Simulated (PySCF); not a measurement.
Homolysis of single bonds, series SiH2(OH)-X. Isolated molecules, 0 K electronic values unless said otherwise. One relaxed conformer stands for each flexible species; it need not be the lowest. Strings in code marks are SMILES.

Calculation: PBE0-D4/def2-TZVP (PySCF 2.14.0). 

| species | highest occupied spin orbital (eV) |
|---|---|
| whole molecule (`[SiH2](O)C` (C–Si–O–H torsion 70°)) | – |
| whole molecule (`CO[SiH2]O` (C–O–Si–O torsion 66°, O–Si–O–H torsion 69°)) | – |
| radical fragment (`O[SiH2][O]` (O–Si–O–H torsion 179°)) | -9.11 |
| radical fragment (`N(C)([SiH2])C`) | -5.07 |
| whole molecule (`C(#N)[SiH2]O`) | – |
| whole molecule (`CC([SiH2]O)=O` (O–C–Si–O torsion 0°, C–Si–O–H torsion 0°)) | – |
| whole molecule (`[SiH2](O)[SiH3]` (H–O–Si–Si torsion 59°)) | – |
| radical fragment (`O[SiH2][S]` (H–O–Si–S torsion 49°)) | -7.60 |
